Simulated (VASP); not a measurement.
# InNi2SbO6: structure and properties in VASP, part 11 of 12

Wanted: the relaxed cell of InNi2SbO6 and its properties. The start is a computed cell from the Materials Project.

VASP 6.6.1; PBEsol, DFT+U (Ni d 5 eV), spin-polarised from an antiferromagnetic start; plane waves and PAW (In_d, Ni, Sb, O).

Still holding for the runs below: The magnetic state follows from one typed start and may not be the lowest. Spin-orbit coupling is off here; it can split and shift levels that hold much weight on In and Sb by tenths of an eV or more.

So far. Step 14 (Volume scan with PBEsol + U, volume scale 1.06): The pressure falls from -6.99 to -9.93 GPa. The parabola predicted -9.84 GPa, +0.10 GPa off. Step 16 (Fit for PBEsol + U): The fit over cells of fixed shape and fractional positions puts the volume +0.11 % from the relaxed one. At a finite cutoff and mesh the minimum of the energy and the zero of the stress don't quite coincide, and the relaxation stops at a threshold. The relaxed cell has a = 5.198, c = 13.981 Å (conventional setting).

### 17. Optical spectrum (PBEsol + U)

This step: PBEsol, DFT+U (Ni d 5 eV), spin-polarised from an antiferromagnetic start; plane waves and PAW (In_d, Ni, Sb, O) (VASP 6.6.1).

LOPTICS sums transitions from filled to empty bands. The mesh is finer than in the run before. NBANDS is raised for it.

INCAR reads:

```
SYSTEM = InNi2SbO6
PREC = Accurate
ENCUT = 520
EDIFF = 1E-06
NELM = 100
ISMEAR = 0
SIGMA = 0.05
LREAL = .FALSE.
ALGO = Normal
GGA = PS
NBANDS = 117
ISPIN = 2
MAGMOM = 0.003 1.701 -1.707 -0.003 0.005 0.005 0.005 -0.004 -0.004 -0.004
LDAU = .TRUE.
LDAUTYPE = 2
LDAUL = -1 2 -1 -1
LDAUU = 0 5 0 0
LDAUJ = 0 0 0 0
LDAUPRINT = 1
LASPH = .TRUE.
LMAXMIX = 4
LORBIT = 11
LWAVE = .FALSE.
LCHARG = .FALSE.
KPAR = 8
LOPTICS = .TRUE.
NEDOS = 1500
CSHIFT = 0.1
```

POSCAR reads:

```
InNi2SbO6
1.0
    2.5991060350      1.5006419776      4.6602525691
   -2.5991470921      1.5005708647      4.6602525691
    0.0000410571     -3.0012128423      4.6602525691
In Ni Sb O
1 2 1 6
Direct
    0.2065022235      0.2065022235      0.2065022235
    0.9995977795      0.9995977795      0.9995977795
    0.4944975019      0.4944975019      0.4944975019
    0.6966819362      0.6966819362      0.6966819362
    0.7827743529      0.0912585939      0.4079672835
    0.0912585939      0.4079672835      0.7827743529
    0.4079672835      0.7827743529      0.0912585939
    0.2966428013      0.8790321600      0.6214436973
    0.8790321600      0.6214436973      0.2966428013
    0.6214436973      0.2966428013      0.8790321600
```

KPOINTS reads:

```
Automatic mesh
0
Gamma
9 9 9
0 0 0
```

The projector-augmented-wave data sets are In_d, Ni, Sb and O (PBE family, release 64).

Run with:

```sh
$ mpirun -np 8 vasp_std
```

What it wrote:

```text
[... set-up lines as in an earlier step ...]
 entering main loop
       N       E                     dE             d eps       ncg     rms          rms(c)
DAV:   1     0.778295321977E+03    0.77830E+03   -0.24424E+04 64258   0.776E+02
DAV:   2     0.638033572747E+02   -0.71449E+03   -0.60212E+03 59188   0.247E+02
DAV:   3    -0.605665473787E+02   -0.12437E+03   -0.11591E+03 65305   0.986E+01
DAV:   4    -0.662834752839E+02   -0.57169E+01   -0.56758E+01 67216   0.214E+01
DAV:   5    -0.663670675245E+02   -0.83592E-01   -0.83528E-01 82976   0.249E+00    0.303E+01
DAV:   6    -0.614365125527E+02    0.49306E+01   -0.44457E+01 72712   0.449E+01    0.361E+01
DAV:   7    -0.601510190445E+02    0.12855E+01   -0.47701E+00 63859   0.277E+01    0.145E+01
DAV:   8    -0.603100289530E+02   -0.15901E+00   -0.12503E+00 78376   0.654E+00    0.805E+00
DAV:   9    -0.604145120461E+02   -0.10448E+00   -0.28091E-01 67936   0.378E+00    0.342E+00
DAV:  10    -0.604426515197E+02   -0.28139E-01   -0.49084E-02 73216   0.203E+00    0.869E-01
DAV:  11    -0.604465386080E+02   -0.38871E-02   -0.49277E-02 71560   0.785E-01    0.526E-01
DAV:  12    -0.604477079802E+02   -0.11694E-02   -0.16029E-03 71000   0.424E-01    0.189E-01
DAV:  13    -0.604480250494E+02   -0.31707E-03   -0.76233E-04 76955   0.116E-01    0.585E-02
DAV:  14    -0.604480618593E+02   -0.36810E-04   -0.20726E-04 76120   0.448E-02    0.347E-02
DAV:  15    -0.604480721588E+02   -0.10299E-04   -0.13549E-05 77932   0.144E-02    0.180E-02
DAV:  16    -0.604480847656E+02   -0.12607E-04   -0.16271E-05 70728   0.151E-02    0.935E-03
DAV:  17    -0.604480924538E+02   -0.76882E-05   -0.13722E-05 70646   0.127E-02    0.677E-03
DAV:  18    -0.604480975567E+02   -0.51028E-05   -0.95335E-06 61472   0.109E-02    0.498E-03
DAV:  19    -0.604481011889E+02   -0.36323E-05   -0.94725E-06 59950   0.107E-02    0.342E-03
DAV:  20    -0.604481035583E+02   -0.23694E-05   -0.10546E-05 58784   0.111E-02    0.202E-03
DAV:  21    -0.604481042583E+02   -0.70003E-06   -0.33601E-06 54446   0.550E-03
   1 F= -.60448104E+02 E0= -.60448104E+02  d E =-.166742E-10  mag=     0.0000
 optical routines
 imaginary and real dielectric function
 recalculating local potential from charge density
 direction            1
 direction            2
 direction            3
```

Elapsed: 6.4 min, on 8 MPI ranks of Intel Xeon 6975P-C (Granite Rapids), shared host; peak memory 30 GiB; 51 min of CPU time.

Parts of OUTCAR (step 17):

```text
   k-points           NKPTS =    125   k-points in BZ     NKDIM =    125   number of bands    NBANDS=    117

   NELECT =      74.0000    total number of electrons

atom =   2  type =  2  l = 2

 onsite density matrix

spin component  1

spin component  2

 occupancies and eigenvectors

  o =  0.1875  v =  0.0000  0.0000  0.0000  0.0000  0.0000 -0.3339  0.2898 -0.0000  0.7508  0.4907      0.0000  0.0000  0.0000  0.0000  0.0000  0.0000  0.0000  0.0000  0.0000  0.0000
  o =  0.1875  v =  0.0000  0.0000  0.0000  0.0000  0.0000  0.4907 -0.7508 -0.0000  0.2898  0.3339      0.0000  0.0000  0.0000  0.0000  0.0000  0.0000  0.0000  0.0000  0.0000  0.0000
  o =  0.9741  v =  0.0000  0.0000  0.0000  0.0000  0.0000 -0.0000 -0.0000  1.0000  0.0000 -0.0000      0.0000  0.0000  0.0000  0.0000  0.0000  0.0000  0.0000  0.0000  0.0000  0.0000
  o =  0.9753  v =  0.0000  0.0000  0.0000  0.0000  0.0000  0.4526  0.2136 -0.0000  0.5537 -0.6655      0.0000  0.0000  0.0000  0.0000  0.0000  0.0000  0.0000  0.0000  0.0000  0.0000
  o =  0.9753  v =  0.0000  0.0000  0.0000  0.0000  0.0000 -0.6655 -0.5537 -0.0000  0.2136 -0.4526      0.0000  0.0000  0.0000  0.0000  0.0000  0.0000  0.0000  0.0000  0.0000  0.0000
  o =  0.9765  v = -0.0000 -0.0000  1.0000  0.0000 -0.0000  0.0000  0.0000  0.0000  0.0000  0.0000      0.0000  0.0000  0.0000  0.0000  0.0000  0.0000  0.0000  0.0000  0.0000  0.0000
  o =  0.9771  v =  0.4619  0.2214 -0.0000  0.5740 -0.6389  0.0000  0.0000  0.0000  0.0000  0.0000      0.0000  0.0000  0.0000  0.0000  0.0000  0.0000  0.0000  0.0000  0.0000  0.0000
  o =  0.9771  v = -0.6389 -0.5740 -0.0000  0.2214 -0.4619  0.0000  0.0000  0.0000  0.0000  0.0000      0.0000  0.0000  0.0000  0.0000  0.0000  0.0000  0.0000  0.0000  0.0000  0.0000
  o =  1.0348  v =  0.3605 -0.2837 -0.0000 -0.7355 -0.4986  0.0000  0.0000  0.0000  0.0000  0.0000      0.0000  0.0000  0.0000  0.0000  0.0000  0.0000  0.0000  0.0000  0.0000  0.0000
  o =  1.0348  v = -0.4986  0.7355 -0.0000 -0.2837 -0.3605  0.0000  0.0000  0.0000  0.0000  0.0000      0.0000  0.0000  0.0000  0.0000  0.0000  0.0000  0.0000  0.0000  0.0000  0.0000

atom =   3  type =  2  l = 2

 onsite density matrix

spin component  1

  0.7100 -0.3716  0.0000  0.0431 -0.0000
 -0.3716  0.4432 -0.0000 -0.0000  0.0431
  0.0000 -0.0000  0.9772  0.0000  0.0000
  0.0431 -0.0000  0.0000  0.4432  0.3716
 -0.0000  0.0431  0.0000  0.3716  0.7100

spin component  2

 occupancies and eigenvectors

  o =  0.1794  v =  0.1442  0.2943  0.0000  0.7625 -0.5579  0.0000  0.0000  0.0000  0.0000  0.0000      0.0000  0.0000  0.0000  0.0000  0.0000  0.0000  0.0000  0.0000  0.0000  0.0000
  o =  0.1794  v =  0.5579  0.7625 -0.0000 -0.2943  0.1442  0.0000  0.0000  0.0000  0.0000  0.0000      0.0000  0.0000  0.0000  0.0000  0.0000  0.0000  0.0000  0.0000  0.0000  0.0000
  o =  0.9737  v = -0.2043  0.2074 -0.0000  0.5376  0.7913  0.0000  0.0000  0.0000  0.0000  0.0000      0.0000  0.0000  0.0000  0.0000  0.0000  0.0000  0.0000  0.0000  0.0000  0.0000
  o =  0.9737  v =  0.7913 -0.5376 -0.0000  0.2074  0.2043  0.0000  0.0000  0.0000  0.0000  0.0000      0.0000  0.0000  0.0000  0.0000  0.0000  0.0000  0.0000  0.0000  0.0000  0.0000
  o =  0.9760  v =  0.0000  0.0000  0.0000  0.0000  0.0000 -0.1724  0.2059 -0.0000  0.5339  0.8018      0.0000  0.0000  0.0000  0.0000  0.0000  0.0000  0.0000  0.0000  0.0000  0.0000
  o =  0.9760  v =  0.0000  0.0000  0.0000  0.0000  0.0000  0.8018 -0.5339 -0.0000  0.2059  0.1724      0.0000  0.0000  0.0000  0.0000  0.0000  0.0000  0.0000  0.0000  0.0000  0.0000
  o =  0.9772  v = -0.0000  0.0000 -1.0000 -0.0000 -0.0000  0.0000  0.0000  0.0000  0.0000  0.0000      0.0000  0.0000  0.0000  0.0000  0.0000  0.0000  0.0000  0.0000  0.0000  0.0000
  o =  0.9793  v =  0.0000  0.0000  0.0000  0.0000  0.0000  0.0000 -0.0000  1.0000  0.0000  0.0000      0.0000  0.0000  0.0000  0.0000  0.0000  0.0000  0.0000  0.0000  0.0000  0.0000
  o =  1.0291  v =  0.0000  0.0000  0.0000  0.0000  0.0000  0.1203  0.2952 -0.0000  0.7652 -0.5594      0.0000  0.0000  0.0000  0.0000  0.0000  0.0000  0.0000  0.0000  0.0000  0.0000
  o =  1.0291  v =  0.0000  0.0000  0.0000  0.0000  0.0000 -0.5594 -0.7652 -0.0000  0.2952 -0.1203      0.0000  0.0000  0.0000  0.0000  0.0000  0.0000  0.0000  0.0000  0.0000  0.0000

 E-fermi :   6.1001

 k-point     2 :       0.1111    0.0000    0.0000
  band No.  band energies     occupation
    ...
     33       4.9028      1.00000
     34       5.0064      1.00000
     35       5.1401      1.00000
     36       5.7413      1.00000
     37       5.7997      1.00000
     38       7.7713      0.00000
     39       9.7615      0.00000
     40       9.8000      0.00000
     41      11.1316      0.00000
     42      13.2226      0.00000
    ...

 k-point     3 :       0.2222    0.0000    0.0000
  band No.  band energies     occupation
    ...
     33       4.7031      1.00000
     34       4.8955      1.00000
     35       5.0671      1.00000
     36       5.6645      1.00000
     37       5.8358      1.00000
     38       8.3845      0.00000
     39       9.7252      0.00000
     40       9.7882      0.00000
     41      11.2183      0.00000
     42      13.0249      0.00000
    ...

  Total        0.0016350      0.0016350     -0.0219829     -0.0003149      0.0000000     -0.0000000
  in kB        0.0240206      0.0240206     -0.3229535     -0.0046266      0.0000000     -0.0000000
  external PRESSURE =      -0.0916375 kB  Pullay stress =       0.0000000 kB

 POSITION                                       TOTAL-FORCE (eV/Angst)
 -----------------------------------------------------------------------------------
      0.00000     -0.00000      2.88706         0.000000     -0.000000      0.005829
      0.00000     -0.00000     13.97513        -0.000000     -0.000000      0.003522
      0.00000     -0.00000      6.91345        -0.000000      0.000000     -0.006642
      0.00000      0.00000      9.74014        -0.000000     -0.000000     -0.000259
      1.79734      0.08721      5.97444         0.005010      0.001268     -0.000678
     -0.82314     -1.60014      5.97444        -0.001407     -0.004973     -0.000678
     -0.97419      1.51293      5.97444        -0.003603      0.003705     -0.000678
     -1.51370     -0.10088      8.37503        -0.001102     -0.003308     -0.000139
      0.66949      1.36134      8.37503        -0.002314      0.002609     -0.000139
      0.84422     -1.26046      8.37503         0.003416      0.000700     -0.000139
 -----------------------------------------------------------------------------------
    total drift:                               -0.000000     -0.000000     -0.000503

  FREE ENERGIE OF THE ION-ELECTRON SYSTEM (eV)
  ---------------------------------------------------
  free  energy   TOTEN  =       -60.4481042583 eV

  energy  without entropy=      -60.4481042583  energy(sigma->0) =      -60.44810426

 plasma frequency squared (from intraband transitions) (eV^2)
  --------------------------------------------------------------------------------------
       0.000      -0.000      -0.000
      -0.000       0.000       0.000
       0.000       0.000       0.000

[... 14 parts as in an earlier step ...]

[... 11 further parts left out ...]
```

These are independent-particle spectra without excitons or local fields. Their onset and peaks carry the functional's gap error, and fine structure and low peaks depend on the mesh and on CSHIFT.

Numbers from this step:

```yaml
scf_cycles: 21
bands: 117
irreducible_k_points: 125
free_energy_toten: -60.4481 eV
fermi_energy: 6.100 eV
pressure: -0.009164 GPa
valence_top_at_k: -0.4444, 0, -0.1111
gap_on_the_k_mesh: 1.568 eV
least_direct_gap_on_the_k_mesh: 1.676 eV
```

Table of imaginary dielectric function by photon energy; read off at these points:

| photon energy (eV) | xx | zz |
| --- | --- | --- |
| 0.00 | 0 | 0 |
| 0.50 | 0.0136 | 0.0131 |
| 1.00 | 0.0308 | 0.0297 |
| 1.50 | 0.0650 | 0.0590 |
| 2.00 | 0.255 | 0.235 |
| 2.50 | 0.640 | 0.763 |
| 3.00 | 1.23 | 1.36 |
| 3.50 | 2.18 | 2.09 |
| 4.00 | 3.62 | 3.06 |
| 4.16 | 4.10 | 3.26 |
| 4.50 | 3.75 | 3.69 |
| 5.00 | 3.89 | 4.12 |
| 5.36 | 4.81 | 4.07 |
| 5.50 | 4.61 | 3.86 |
| 6.00 | 3.94 | 3.58 |
| 6.50 | 3.29 | 2.69 |
| 7.00 | 3.25 | 2.61 |
| 7.50 | 3.56 | 2.82 |
| 8.00 | 3.80 | 3.25 |
| 8.50 | 3.56 | 3.08 |
| 9.00 | 3.94 | 3.30 |
| 9.50 | 3.64 | 3.53 |
| 9.76 | 3.48 | 3.60 |
| 10.00 | 3.35 | 3.53 |
| 10.50 | 2.99 | 3.09 |
| 11.00 | 2.75 | 2.81 |
| 11.50 | 2.75 | 2.80 |
| 12.00 | 2.79 | 3.02 |
| 12.50 | 2.90 | 2.91 |
| 13.00 | 2.83 | 2.91 |
| 13.50 | 2.80 | 3.17 |
| 14.00 | 2.92 | 3.35 |
| 14.50 | 3.04 | 3.22 |
| 14.69 | 3.09 | 3.14 |
| 15.00 | 2.96 | 3.04 |
| 15.50 | 2.78 | 2.99 |
| 16.00 | 2.64 | 2.78 |
| 16.50 | 2.34 | 2.46 |
| 17.00 | 2.09 | 2.10 |
| 17.50 | 1.85 | 1.77 |
| 18.00 | 1.64 | 1.55 |
| 18.50 | 1.31 | 1.33 |
| 19.00 | 1.16 | 1.17 |
| 19.50 | 1.03 | 1.08 |
| 20.00 | 0.895 | 0.975 |
| 20.50 | 0.803 | 0.895 |
| 21.00 | 0.731 | 0.790 |
| 21.50 | 0.725 | 0.722 |
| 22.00 | 0.680 | 0.689 |
| 22.50 | 0.643 | 0.715 |
| 23.00 | 0.646 | 0.654 |
| 23.50 | 0.590 | 0.618 |
| 24.00 | 0.489 | 0.503 |
| 24.50 | 0.524 | 0.501 |

Table of real dielectric function by photon energy:

| photon energy (eV) | xx | zz |
| --- | --- | --- |
| 0.0 | 5.19 | 5.00 |
| 0.5 | 5.22 | 5.03 |
| 1.0 | 5.33 | 5.13 |
| 1.5 | 5.55 | 5.34 |
| 2.0 | 5.92 | 5.74 |
| 2.5 | 6.41 | 6.28 |
| 3.0 | 6.68 | 6.28 |
| 3.5 | 6.79 | 6.48 |
| 4.0 | 6.51 | 5.76 |
| 4.5 | 4.95 | 5.18 |
| 5.0 | 5.02 | 4.35 |
| 5.5 | 3.58 | 3.27 |
| 6.0 | 3.13 | 3.10 |
| 6.5 | 2.97 | 2.52 |
| 7.0 | 3.26 | 3.27 |
| 7.5 | 2.93 | 3.29 |
| 8.0 | 2.74 | 3.06 |
| 8.5 | 2.57 | 2.71 |
| 9.0 | 2.09 | 2.69 |
| 9.5 | 1.59 | 2.41 |
| 10.0 | 1.37 | 1.82 |
| 10.5 | 1.24 | 1.42 |
| 11.0 | 1.31 | 1.63 |
| 11.5 | 1.49 | 1.82 |
| 12.0 | 1.40 | 1.55 |
| 12.5 | 1.29 | 1.47 |
| 13.0 | 1.09 | 1.46 |
| 13.5 | 0.966 | 1.37 |
| 14.0 | 0.939 | 0.942 |
| 14.5 | 0.767 | 0.588 |
| 15.0 | 0.317 | 0.328 |
| 15.5 | 0.123 | 0.147 |
| 16.0 | -0.124 | -0.195 |
| 16.5 | -0.348 | -0.481 |
| 17.0 | -0.369 | -0.499 |
| 17.5 | -0.412 | -0.537 |
| 18.0 | -0.500 | -0.482 |
| 18.5 | -0.506 | -0.396 |
| 19.0 | -0.336 | -0.324 |
| 19.5 | -0.280 | -0.210 |
| 20.0 | -0.170 | -0.147 |
| 20.5 | -0.0954 | -0.132 |
| 21.0 | 0.0255 | -0.0430 |
| 21.5 | 0.0839 | 0.0375 |
| 22.0 | 0.154 | 0.142 |
| 22.5 | 0.180 | 0.153 |
| 23.0 | 0.271 | 0.212 |
| 23.5 | 0.164 | 0.116 |
| 24.0 | 0.299 | 0.234 |
| 24.5 | 0.375 | 0.282 |

(Continued in part 12 of 12.)

[Lines on the potential files, build, host, timing and source positions are cut from VASP's logs without a mark.]

[Logs are printed without paths, hosts, clocks, repeated set-up lines and the standing remarks that a program may print on its own settings, such as how far it seeks lower states.]

[Hosts, paths, dates, database ids (printed as entryN), source tags and the programs' standing remarks are cut or masked in the printed files.]

[A measured line is paired with the nearest computed mode of its activity, which favours agreement.]

[In band tables of VASP the shares of atoms and orbitals are scaled to a sum of 1 inside the atoms' spheres.]
